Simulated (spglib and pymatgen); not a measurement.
Film: Sr2MoO4, I4/mmm (No. 139), a = b = 3.8936 Å, c = 12.9674 Å, α = β = γ = 90.00°.

Substrate: TiO2, P4₂/mnm (No. 136), a = b = 4.5998 Å, c = 2.9592 Å, α = β = γ = 90.00°; face (110).

Problem. Find a small coincidence cell for low-index faces of Sr2MoO4 on TiO2 (110), and its misfit.

Solution. Several could match; the one computed here: lattice matching after Zur and McGill, cells up to 250 Å², about 3 % in length and 1 % in angle, strain as put on the film; geometry alone, chemistry at the interface ignored.

| film face | film meshes | substrate meshes | area (Å²) | side 1 (Å) | side 2 (Å) | angle (°) | strain 1 (%) | strain 2 (%) |
|---|---|---|---|---|---|---|---|---|
| (001) | 10 | 8 | 154.0 | 11.01 | 14.29 | 78.2 | -0.1 | +1.8 |
| (100) | 3 | 8 | 154.0 | 11.84 | 13.01 | 90.0 | +1.3 | +0.3 |
| (110) | 6 | 11 | 211.8 | 7.15 | 29.64 | 88.4 | +1.5 | -2.6 |
| (101) | 5 | 7 | 134.8 | 7.15 | 18.91 | 85.7 | +1.5 | +0.7 |

TiO2: Coordinates from mp-2657 of the Materials Project (computed, not measured).

Structure: Materials Project mp-19237, relaxed with DFT. Analysis: spglib and pymatgen, 0.01 Å.
